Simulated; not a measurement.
# What KTaSe3 (model cell, started as cubic perovskite with Ta in the octahedra) distorts into, part 3 of 3

Which phase does KTaSe3 (model cell, started as cubic perovskite with Ta in the octahedra) fall into along its unstable mode, and how much energy does it gain?

DFT LDA, scalar-relativistic, plane waves, PAW.

So far. Step 4 (The mode frozen in, largest atomic shift 0.32 Å): The run ends at a pressure of -0.99 GPa, with forces up to 0.061 eV/Å. Step 5 (Energy along the mode, all amplitudes (two of the runs …): The lowest of the steps tried is at 0.32 Å, 10.7 meV/atom below the parent; the bottom of the well need not coincide with a step. The relaxed cell has a = 7.074, c = 16.868 Å (conventional setting).

The structure was built from a prototype and need not be the compound's stable phase.

### Step 7. Modes of the new phase

A relaxed structure may still be a saddle point, so its zone-centre modes are computed. No field response is asked, since the mesh shows no gap.

input.yaml reads:

```yaml
crystal:
  lattice:
    - [5.0023342437, 5.0023342437, 0.0]
    - [5.0023342437, 0.0, 5.0023342437]
    - [4.913668973, 0.0886652707, -4.913668973]
  atoms:
    - { symbol: K, position: [0.0, 0.0, 1.0] }
    - { symbol: K, position: [0.0, 0.5, 0.5] }
    - { symbol: Ta, position: [0.5, 0.25, 0.75] }
    - { symbol: Ta, position: [0.5, 0.75, 0.25] }
    - { symbol: Se, position: [0.4389627738, 0.5, 0.5] }
    - { symbol: Se, position: [0.5610372262, 0.0, 0.0] }
    - { symbol: Se, position: [0.0, 0.4389627738, 0.0] }
    - { symbol: Se, position: [0.0, 0.0610372262, 0.5] }
    - { symbol: Se, position: [0.4389627738, 0.5610372262, 0.0] }
    - { symbol: Se, position: [0.5610372262, -0.0610372262, 0.5] }
kpoints:
  mp_grid: { grid: [6, 6, 6] }
hamiltonian:
  xc: lda
scf:
  occupations: { method: methfessel_paxton, width: 0.15 }
output:
  eigenvalues: true
phonons:
  method: dfpt
```

Launch:

```bash
> dft run input.yaml --threads 8 --pin off --max-ram 14336MiB --backend cpu --events-out ev --progress --plain --runs-dir out
```

Numbers of over 12 decimals in the logs are rounded to 6 here.

Log:

```text
[...]
Crystal: 10 atoms, lattice volume = 243.694 Å³
Basis set: ecut = 420 eV, 4771 PW (Γ), exchange–correlation on 96×96×96 points (8 copies of the dense FFT grid, shifted against one another)
Bands: 84, of which v1, the nominal top of the filled ones, is band 70 counted from 1 (69 counted from 0)
Symmetry: 12 space group operations
k-points: 112 of 216 (irreducible under 1 space group operation, time reversal used)
[...]
SCF iter   1: F=—  HF=-54665.239809 eV  |F-HF|=—  |Δ(HF+E_count)|=         —  Δρ=5.26e-3  dr2=5.15e-2  ethr=1.77e-3  ⟨swp⟩=6.1  Hψ=33401  notcnv=0  defer=8
[...]
SCF iter  10: F=-54665.232396 eV  HF=-54665.232396 eV  |F-HF|=1.46e-11  |Δ(HF+E_count)|=  9.46e-11  S|Δr|=    0.00e0  Δρ=5.35e-8  dr2=6.74e-12  ethr=1.00e-12  ⟨swp⟩=9.8  Hψ=51238  notcnv=0
SCF 1 converged in 10 iterations: F = -54665.232396 eV  dr2 = 6.74e-12
[...]
DFPT response loops at Γ: preconditioner auto → Kerker (q_TF=auto, 2.488 Å⁻¹) (partly filled bands, converged f_vac=0.032); β = 1.00, the filter's whole step (`scf.mixing.beta` (0.50) is not read by the response loops under this deck's `scf.mixing.preconditioner`; to damp them name `kerker` or `kerker_dos`, under which they read `scf.mixing.beta`, and type it under 1.00, their step now; both keys bind the ground state too); Broyden in place of MSR1
SCF converged after 10 iterations
[...]
Free energy (F): -54665.232396 eV
[...]
Internal energy: -54665.237914 eV  (E = F + TS)
E sigma→0 (E₀):  -54665.233776 eV
Entropy (-TS):   0.005518 eV (0.552 meV/atom)
Fermi energy:    8.489446 eV
[...]
--- Band table (eV; the first three rows and the last of 112) ---
  k-point 0: bands = [... 66 lower, 7.9262, 8.2652, 8.2652, 8.4477, 8.5488, 8.5514, 8.5514, 10.1827, ... 10 higher]
  k-point 1: bands = [... 66 lower, 7.7499, 7.9921, 8.3667, 8.3667, 8.8797, 8.8797, 8.9254, 10.4026, ... 10 higher]
  k-point 2: bands = [... 66 lower, 7.5245, 7.9447, 8.0442, 8.0442, 9.2379, 9.4906, 9.4906, 10.2040, ... 10 higher]
  k-point 111: bands = [... 66 lower, 7.0103, 7.8553, 8.0830, 8.1957, 8.4462, 9.8053, 9.8834, 10.4631, ... 10 higher]
--- Phonons (Γ-DFPT): 4 representative perturbations + reference, on 112 of 216 k-points (Σ response iterations 15) ---
  k mesh reduced under 1 symmetry operation, with k and −k counted as one. Each operation leaves every solved perturbation unchanged. A smaller set is not used because it would not reduce the number of displacements times k-points to solve
  ASR residual: 1.616e-4 → 0.000e0 eV/Å²; symmetrization residual: 5.215e-5 eV/Å²
  ASR residual per site (eV/Å²): 1.62e-4 1.62e-4 8.87e-5 8.87e-5 1.07e-4 1.07e-4 1.07e-4 1.07e-4 1.07e-4 1.07e-4
  Γ frequencies (cm⁻¹): -47.65 -47.65 -44.80 -42.44 -42.44 0.00 0.00 0.00 62.47 62.47 64.76 74.48 79.91 91.38 91.38 91.80 118.46 138.16 138.16 141.29 141.29 150.13 152.12 152.12 156.58 156.58 184.60 211.51 211.51 290.31
  non-analytic LO–TO correction: not included (Born effective charges unavailable; polar crystals: no LO–TO splitting at Γ)
```

Elapsed: 4.8 min, on 8 threads of Intel Xeon Platinum 8375C at 2.90GHz (Ice Lake), shared host; peak memory 6.7 GiB; 31 min of CPU time.

Numbers from this step:

| Item | Value |
| --- | --- |
| sum-rule residual before enforcement | 1.62e-4 eV/Å² |
| point group | -3m |
| highest optical mode at the zone centre (no LO-TO term) | 290.3 cm⁻¹ |
| lowest optical zone-centre mode | -47.65 cm⁻¹ |

Patterns of degenerate modes are one choice out of their space. Modes at Γ, with each element's share of the kinetic energy (negative means imaginary):

```
mode  frequency (cm⁻¹)  symmetry  K %  Ta %  Se %
   1             -47.6        Eg    1     0    99
   2             -47.6        Eg    1     0    99
   3             -44.8       A2u    4    57    39
   4             -42.4        Eu    9    55    36
   5             -42.4        Eu    9    55    36
   6               0.0  acoustic    9    40    52
   7               0.0  acoustic    9    40    52
   8               0.0  acoustic    9    40    52
   9              62.5        Eu    2     2    96
  10              62.5        Eu    2     2    96
  11              64.8       A2g   87     0    13
  12              74.5       A2u   88     0    12
  13              79.9       A1g    0     0   100
  14              91.4        Eg   47     0    53
  15              91.4        Eg   47     0    53
  16              91.8       A1u    0     2    98
  17             118.5       A2g   13     0    87
  18             138.2        Eu   72    14    14
  19             138.2        Eu   72    14    14
  20             141.3        Eg    0     0   100
  21             141.3        Eg    0     0   100
  22             150.1       A1u    0    98     2
  23             152.1        Eu    7    84     9
  24             152.1        Eu    7    84     9
  25             156.6        Eg   51     0    49
  26             156.6        Eg   51     0    49
  27             184.6       A2u    0     3    97
  28             211.5        Eu    1     6    93
  29             211.5        Eu    1     6    93
  30             290.3       A2g    0     0   100
```

Displacements in mode 2 (-47.6 cm⁻¹), the largest set to 1:
```
K1  -0.24 -0.11 -0.12
K2   0.24  0.11  0.12
Ta3  0.00  0.00  0.00
Ta4  0.00  0.00  0.00
Se5  0.92 -0.11 -0.01
Se6 -0.92  0.11  0.01
Se7 -0.89  0.01  0.06
Se8  0.89 -0.01 -0.06
Se9  0.03 -0.98 -1.00
Se10-0.03  0.98  1.00
```

Displacements in mode 11 (64.8 cm⁻¹), the largest set to 1:
```
K1   1.00 -1.00 -1.00
K2  -1.00  1.00  1.00
Ta3  0.00  0.00  0.00
Ta4  0.00  0.00  0.00
Se5  0.19 -0.19  0.00
Se6 -0.19  0.19  0.00
Se7 -0.19  0.00  0.19
Se8  0.19  0.00 -0.19
Se9  0.00  0.19  0.19
Se10 0.00 -0.19 -0.19
```

Before it was imposed, the acoustic sum rule was missed by 1.6e-4 eV/Å². Small misses are needed for a sound result but don't prove that mesh and cutoff are converged. The lowest optical mode is imaginary, 47.6i cm⁻¹, so the energy falls along it.

### Step 8. Outcome

```
unstable mode of the parent                                                      : q = (-0.5, -0.5, -0.5), 51i cm⁻¹
depth at the lowest point sampled                                                : 10.7 meV/atom
largest atomic shift at that point                                               : 0.32 Å
space group reached (within 0.01 Å)                                              : R-3c
energy gained over the parent (first relaxation, on the mesh of the frozen mode) : 16.2 meV/atom
volume per atom, phase reached                                                   : 24.4 Å³
lowest optical zone-centre mode, phase reached                                   : -47.6 cm⁻¹
highest optical mode at the zone centre (no LO-TO term), phase reached           : 290 cm⁻¹
```

Along this mode the structure falls into R-3c, 16.2 meV/atom below the parent. At the parent's cell the well is 10.65 meV/atom deep on the steps tried, with its lowest point at a shift of 0.32 Å. Relaxing atoms and cell changes the gain by +5.59 meV/atom against the lowest step (energies at zero smearing). The new phase still has an imaginary mode at the zone centre of its cell, so it is a saddle point on the way to a lower structure. Of the 5 patterns followed to their end from this parent, this one ends 21.4 meV/atom above the lowest, I4/mcm. Each path keeps the symmetry of its pattern, so a lower phase may lie along a pattern not tried. With no gap, or one that is small against the smearing, the frequencies hang on the k mesh and the smearing, most of all near Kohn anomalies. A semilocal functional can close a gap that the real compound would have, so the metallic treatment may be an artefact of the level. Spin-orbit coupling is left out, which can matter for the heavy elements here. The starting cell was built on a prototype and not taken from a measurement, so the phase need not exist.

[Logs are printed without paths, hosts, clocks, repeated set-up lines and the standing remarks that a program may print on its own settings, such as how far it seeks lower states.]

[Hosts, paths, dates, database ids (printed as entryN), source tags and the programs' standing remarks are cut or masked in the printed files.]
